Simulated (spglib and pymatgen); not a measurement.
Space group Pnma (No. 62); a = 12.6669 Å, b = 8.2664 Å, c = 4.8112 Å, α = β = γ = 90.00°

```csv
atom,site,symmetry,x,y,z
K,4c,.m.,0.0385,0.7500,0.4630
Si,8d,1,0.1867,0.0619,0.9741
H,4a,-1,0.0000,0.0000,0.0000
O,8d,1,0.2165,0.5504,0.2465
O,8d,1,0.0751,0.0058,0.8445
O,4c,.m.,0.1841,0.2500,0.0880
```

Primitive lattice vectors (Å):
```
12.6669   0.0000   0.0000
 0.0000   8.2664   0.0000
 0.0000   0.0000   4.8112
```

### Question
Give the reciprocal lattice vectors (with 2π) and the volume of the Brillouin zone.

### Answer
rows in 1/Å:
```
0.4960  0.0000  0.0000
0.0000  0.7601  0.0000
0.0000  0.0000  1.3060
```

Zone volume 0.4924 Å⁻³.

### Question
Reduce the Γ-centred 2×3×5 Monkhorst–Pack mesh by symmetry and time reversal: how many points are left?

### Answer
12 of 30.

The structure is the DFT-relaxed one (GGA, GGA+U or r2SCAN) of Materials Project entry mp-1203642. Worked out with spglib and pymatgen to 0.01 Å.
